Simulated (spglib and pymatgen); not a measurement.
Space group P6/mmm (No. 191); a = b = 5.051 Å, c = 12.717 Å, α = β = 90.00°, γ = 120.00°

```csv
atom,site,symmetry,x,y,z
Y,1a,6/mmm,0.0000,0.0000,0.0000
Y,1b,6/mmm,0.0000,0.0000,0.5000
Y,2e,6mm,0.0000,0.0000,0.2610
Co,2c,-6m2,0.3333,0.6667,0.0000
Co,6i,2mm,0.5000,0.5000,0.1542
Co,6i,2mm,0.5000,0.5000,0.3844
B,2d,-6m2,0.3333,0.6667,0.5000
B,4h,3m.,0.3333,0.6667,0.2682
```

Task: List the strongest reflections for Cu Kα radiation (λ = 1.54184 Å).

Result: Simulated powder pattern, Cu Kα, λ = 1.54184 Å (kinematic, ideal powder, no thermal factors, no anomalous dispersion; the 30 strongest lines at most, above 1 %, up to 2θ = 90°):

```csv
2θ (°),d (Å),I/Imax (%),hkl
34.89,2.572,72,(1 0 -1 4)
35.29,2.543,8.3,(0005)
35.55,2.525,12,(1 1 -2 0)
36.27,2.477,3.7,(1 1 -2 1)
38.35,2.347,4.7,(1 1 -2 2)
41.05,2.199,11,(1 0 -1 5)
41.28,2.187,100,(2 0 -2 0)
41.63,2.170,7.9,(1 1 -2 3)
41.92,2.155,3.2,(2 0 -2 1)
42.66,2.120,3.2,(0006)
43.77,2.068,3.3,(2 0 -2 2)
45.89,1.977,75,(1 1 -2 4)
46.74,1.944,3.8,(2 0 -2 3)
50.22,1.817,2.9,(0007)
50.66,1.802,13,(2 0 -2 4)
55.41,1.658,5.4,(2 0 -2 5)
58.02,1.590,8.2,(0008)
63.42,1.467,24,(2 1 -3 4)
63.84,1.458,2.1,(3 0 -3 0)
66.13,1.413,3.1,(0009)
67.58,1.386,4.4,(2 1 -3 5)
69.93,1.345,5.2,(1 1 -2 8)
71.14,1.325,19,(3 0 -3 4)
73.67,1.286,13,(2 0 -2 8)
75.26,1.263,23,(2 2 -4 0)
81.02,1.187,14,(2 0 -2 9)
85.71,1.133,11,(3 1 -4 4)
85.95,1.131,3.1,(2 2 -4 5)
89.51,1.095,2.0,(3 1 -4 5)
89.66,1.093,9.8,(4 0 -4 0)
```

Structure: Materials Project mp-1190692, relaxed with DFT. Analysis: spglib and pymatgen, 0.01 Å.
